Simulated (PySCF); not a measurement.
Gas-phase reaction: N2H2 + 2 SiHCl + 4 H = 2 SiH2ClNH2

Method: PySCF energies (xtb for GFN2) plus ideal-gas RRHO corrections (1 bar). † marks an energy on the PBE0/def2-TZVP geometry and frequencies; other levels use their own. Open shells (unrestricted): H (multiplicity 2); the rest are closed-shell singlets. GFN2 has no spin-polarisation term. SiHCl, SiH2ClNH2: computed as isolated molecules; such fragments, hydroxides, amides, oligomers or adducts are transient or little studied in the gas. The harmonic model lacks anharmonicity and excited electronic states, which grow with temperature; levels with a mode under 35 cm⁻¹ are left out. Internal rotation in SiH2ClNH2 is treated as a harmonic vibration of one conformer, which makes the entropy rough.

```
level              ΔE electronic, kJ  ΔH°(298 K), kJ  ΔS°(298 K), J/K  ΔG°(1400 K), kJ
-----------------  -----------------  --------------  ---------------  ---------------
BLYP/def2-TZVP†                -1657           -1562             -591             -711
GFN2-xTB                       -1901           -1810             -578             -982
M06-2X/def2-TZVP†              -1755           -1659             -591             -809
PBE0/def2-QZVP†                -1745           -1649             -591             -799
PBE0/def2-SVP†                 -1710           -1614             -591             -764
r2SCAN/def2-TZVP†              -1780           -1685             -591             -835
```
ΔH° is lowest at GFN2-xTB and highest at BLYP/def2-TZVP†. No reference value is set beside these.
